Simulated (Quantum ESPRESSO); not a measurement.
Quantum ESPRESSO 7.5, DFT, PBE, plane waves, SSSP 1.1.2 efficiency PBE: zinc-blende GaAs, atoms displaced (Ga4As4), 8 atoms. Basis and mesh were picked for this test and aren't claimed converged.

```
Item                                                   Result
----------------------------  -------------------------------
cell                          5.65, 5.65, 5.65 Å; 90, 90, 90°
distance to the nearest atom                   2.37 to 2.48 Å
task                                                      scf
k mesh                                                  3×3×3
ecutwfc                                                 45 Ry
ecutrho                                                360 Ry
occupations                                          smearing
smearing                                             gaussian
degauss                                              0.005 Ry
conv_thr                                             8e-09 Ry
tprnfor                                                  true
tstress                                                 false
k-point pools (-nk)                                         8
diagonalization                               david (default)
mixing_ndim                                       8 (default)
k-points computed                                          14
bands                                                      43
electrons                                                  72
G-vectors of the density                               140329
FFT grid                                             72×72×72
```

Settings of this run: mixing_mode = plain, mixing_beta = 0.1; 24 ranks.

| SCF iteration | band solver's avg # of iterations (first pass) | estimated scf accuracy (Ry) |
|---|---|---|
| 1 | 2.8 | 0.20393928 |
| 2 | 1.0 | 0.14565496 |
| 3 | 2.0 | 0.01618456 |
| 4 | 7.9 | 0.00845051 |
| 5 | 2.5 | 0.00320226 |
| 6 | 9.1 | 0.00385613 |
| 7 | 1.4 | 0.00163706 |
| 8 | 5.4 | 0.00032105 |
| 9 | 5.8 | 0.00010386 |
| 10 | 3.9 | 0.00007280 |
| 11 | 2.4 | 0.00004029 |
| 12 | 5.0 | 0.00001144 |
| 13 | 6.1 | 0.00000141 |
| 14 | 6.9 | 0.00000166 |
| … | … | … |
| 19 | 2.0 | 0.00000134 |
| 20 | 4.3 | 0.00000012 |
| 21 | 5.9 | 0.00000020 |
| 22 | 1.0 | 0.00000022 |
| 23 | 7.5 | 0.00000268 |
| 24 | 1.1 | 0.00000211 |
| 25 | 4.3 | 0.00000461 |
| 26 | 6.5 | 0.00000043 |
| … | … | … |
| 30 | 5.8 | 8.2E-09 |
| 31 | 6.1 | 0.00000009 |
| 32 | 1.9 | 0.00000004 |
| 33 | 7.2 | 0.00000006 |
| 34 | 3.9 | 0.00000001 |
| 35 | 1.0 | 9.9E-09 |
| 36 | 1.0 | 0.00000001 |
| 37 | 1.0 | 7.1E-09 |

It converged after 37 SCF iterations.

Task: Which change of one setting makes this cycle converge in far fewer steps?

Result: One answer among several that fit: mixing_beta = 0.7 (default) (11 SCF iterations) or mixing_beta = 0.4 (13 SCF iterations) or mixing_beta = 1 (13 SCF iterations), all else kept; the first takes 6.4 s against 15 s on an otherwise empty node (Intel Xeon 6 (Granite Rapids)). The other changes of this size gave: mixing_beta = 0.2 (18); mixing_mode = TF (38); mixing_mode = local-TF (62). The first change moves the result by: energy under 0.001 meV/atom, forces (largest component) 0.66 meV/Å.
